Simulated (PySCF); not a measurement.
Gas-phase reaction: SiHCl3 + 2 SiH3 ⇌ 3 SiHCl + 2 H2

Method: PySCF energies (xtb for GFN2) plus ideal-gas RRHO corrections (1 bar). † marks an energy on the PBE0/def2-TZVP geometry and frequencies; other levels use their own. Open shells (unrestricted): SiH3 (multiplicity 2); the rest are closed-shell singlets. GFN2 has no spin-polarisation term. SiHCl: computed as isolated molecules; such fragments, hydroxides, amides, oligomers or adducts are transient or little studied in the gas.

LDA/def2-TZVP† gives ΔH°(298 K) = 321 kJ.

Task: What do ωB97M-V/def2-TZVP†, GFN2-xTB, r2SCAN/def2-TZVP† give?

Result: ωB97M-V/def2-TZVP†: 255 kJ; GFN2-xTB: 255 kJ; r2SCAN/def2-TZVP†: 347 kJ. For scale, ΔH°(298 K) is 321 kJ at this level, 255 kJ at ωB97M-V/def2-TZVP†, and runs from 213 to 366 kJ over the 20 levels computed.
